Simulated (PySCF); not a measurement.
Gas-phase reaction: GaH2Cl + 2 ClF ⇌ GaCl + 2 HCl + 2 F

Computed with PySCF (xtb for GFN2) and rigid-rotor harmonic-oscillator thermochemistry at 1 bar. † marks an energy on the PBE0/def2-TZVP geometry and frequencies; other levels use their own. 6-31G* has spherical d functions here. Open shells (unrestricted): F (multiplicity 2, electronic degeneracy 6); the rest are closed-shell singlets. GFN2 has no spin-polarisation term. Spin-orbit splitting is ignored; it lowers the true energy and changes the entropy of F. B3LYP is the form with VWN-RPA correlation. Ga: all electrons, no relativistic terms. GaH2Cl: computed as isolated molecules; such fragments, hydroxides, amides, oligomers or adducts are transient or little studied in the gas. The harmonic model lacks anharmonicity and excited electronic states, which grow with temperature; levels with a mode under 35 cm⁻¹ are left out.

| level | ΔE electronic, kJ | ΔH°(298 K), kJ | ΔS°(298 K), J/K | ΔG°(800 K), kJ |
|---|---|---|---|---|
| B3LYP/6-31G* | 75 | 76 | 234 | -114 |
| BLYP/def2-TZVP† | 110 | 110 | 235 | -81 |
| GFN2-xTB | 185 | 186 | 230 | 1 |
| HF/6-31G* | -205 | -205 | 236 | -398 |
| PBE/def2-TZVP† | 146 | 146 | 235 | -45 |
| PBE0/def2-QZVP† | 82 | 82 | 235 | -109 |
| PBE0/def2-SVP† | 54 | 54 | 235 | -137 |
| PBE0/def2-TZVP | 80 | 80 | 235 | -111 |
| LDA/def2-TZVP† | 291 | 292 | 235 | 100 |
ΔH° is lowest at HF/6-31G* and highest at LDA/def2-TZVP†. No reference value is set beside these.
